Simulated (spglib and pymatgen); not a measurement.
**ZrTi₂Ni₉ in R3m**

Space group R3m, hexagonal axes (No. 160); a = b = 5.189 Å, c = 18.935 Å, α = β = 90.00°, γ = 120.00°

| atom | site | symmetry | x | y | z |
|---|---|---|---|---|---|
| Zr | 3a | 3m | 0.0000 | 0.0000 | 0.2192 |
| Ti | 3a | 3m | 0.0000 | 0.0000 | 0.7828 |
| Ti | 3a | 3m | 0.0000 | 0.0000 | 0.9997 |
| Ni | 9b | .m | 0.5040 | 0.0081 | 0.0019 |
| Ni | 9b | .m | 0.1744 | 0.3487 | 0.1079 |
| Ni | 9b | .m | 0.0133 | 0.5067 | 0.2230 |

Decompose the zone-centre vibrations into irreducible representations and say which are IR or Raman active.

Point group 3m, 12 atoms in the primitive cell, 36 modes. Γ = 9A1 + 3A2 + 12E. Acoustic: A1 + E. IR active: 8A1 + 11E. Raman active: 8A1 + 11E. Silent: 3A2. (Labels as in phonopy's character tables, standard setting.)

Coordinates from mp-1215266 of the Materials Project (computed, not measured). Analysis: spglib and pymatgen, 0.01 Å.
